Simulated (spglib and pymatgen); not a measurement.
The cell below is in an arbitrary setting: basis, origin, orientation and order of atoms are not standard.

```
Ba2Tl2O5
1.0
    7.72036   -14.95166     7.65041
    5.89360     2.68126    -5.91795
   -0.57063     0.25395     6.28277
Ba O Tl
8 20 8
Direct
  0.51992   0.45145   0.94478
  0.29826   0.95815   0.17314
  0.79826   0.45145   0.66644
  0.01992   0.45815   0.48172
  0.01992   0.95815   0.45148
  0.79826   0.95145   0.69668
  0.51992   0.95145   0.97502
  0.29826   0.45815   0.20338
  0.39731   0.19528   0.59561
  0.15909   0.33968   0.08847
  0.92087   0.19528   0.07205
  0.42087   0.21432   0.09109
  0.42087   0.71432   0.55255
  0.54698   0.99076   0.40845
  0.77120   0.99076   0.18423
  0.89731   0.21432   0.61465
  0.39731   0.69528   0.05707
  0.65909   0.06992   0.81871
  0.77120   0.49076   0.31163
  0.15909   0.83968   0.32945
  0.65909   0.56992   0.05969
  0.04698   0.91884   0.96393
  0.54698   0.49076   0.53585
  0.89731   0.71432   0.07611
  0.04698   0.41884   0.83653
  0.27120   0.91884   0.73971
  0.92087   0.69528   0.53351
  0.27120   0.41884   0.61231
  0.90909   0.95480   0.07408
  0.40909   0.45480   0.57408
  0.65909   0.93211   0.35340
  0.15909   0.47749   0.89878
  0.15909   0.97749   0.79476
  0.40909   0.95480   0.57408
  0.90909   0.45480   0.07408
  0.65909   0.43211   0.24938
```

### Question
Find the space group, the conventional cell and the occupied Wyckoff positions.

### Answer
Orthorhombic, point group mmm, Pearson symbol oP36; the primitive cell holds 36 atoms. Sites, in one of the equivalent choices of origin:

Space group Pnma (No. 62); a = 6.090 Å, b = 17.373 Å, c = 6.314 Å, α = β = γ = 90.00°

| atom | site | symmetry | x | y | z |
|---|---|---|---|---|---|
| Ba | 8d | 1 | 0.0033 | 0.1108 | 0.4849 |
| Tl | 4a | -1 | 0.0000 | 0.0000 | 0.0000 |
| Tl | 4c | .m. | 0.0227 | 0.2500 | 0.9480 |
| O | 4c | .m. | 0.1151 | 0.7500 | 0.3795 |
| O | 8d | 1 | 0.4640 | 0.1379 | 0.4363 |
| O | 8d | 1 | 0.2405 | 0.0118 | 0.7693 |

The structure is the DFT-relaxed one (GGA, GGA+U or r2SCAN) of Materials Project entry mp-18327. By spglib and pymatgen, symprec 0.01 Å.
